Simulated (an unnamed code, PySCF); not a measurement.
Gas-phase reaction in SMILES: C=C(F)C(F)(F)F + 7 [H][H] (H2) → 3 C (CH4) + 4 F (HF)
Each molecule is optimised on its own at B3LYP-D3(BJ)/def2-TZVP (unnamed code), one conformer each, not searched for the lowest.
Geometry of the first species:
```
C
C 1 1.3164
F 1 1.3411 2 122.78
H 2 1.0781 1 120.11 3 180.00
H 2 1.0803 4 119.42 1 180.00
C 1 1.5072 2 126.27 4 0.00
F 6 1.3412 1 111.25 2 0.00
F 6 1.3445 7 108.00 1 -122.11
F 6 1.3445 7 108.00 8 -115.77
```
Charge 0, spin multiplicity 1.

Quantity: energy of full hydrogenation (0 K, with B3LYP-D3(BJ) harmonic zero-point energies from PySCF), in kcal/mol. Valence correlation only, unless marked. No spin-orbit coupling. Non-relativistic. CBS(X,Y): correlation extrapolated as X^-3; Hartree-Fock from the larger set.

CCSD(T)/CBS(cc-pVTZ,cc-pVQZ) (unnamed code) gives -117.9 kcal/mol.

Task: Another calculation gave -114.9 kcal/mol. Which level was it?
A. SVWN5/def2-TZVPD (unnamed code)
B. r2SCAN/def2-TZVPD (unnamed code)
C. PBE-QIDH/def2-TZVPD (unnamed code)
D. B2GP-PLYP/def2-TZVPD (unnamed code)

Result: D, B2GP-PLYP/def2-TZVPD (unnamed code). The others give -107.4 (SVWN5), -120.1 (PBE-QIDH), -104.3 (r2SCAN) kcal/mol.
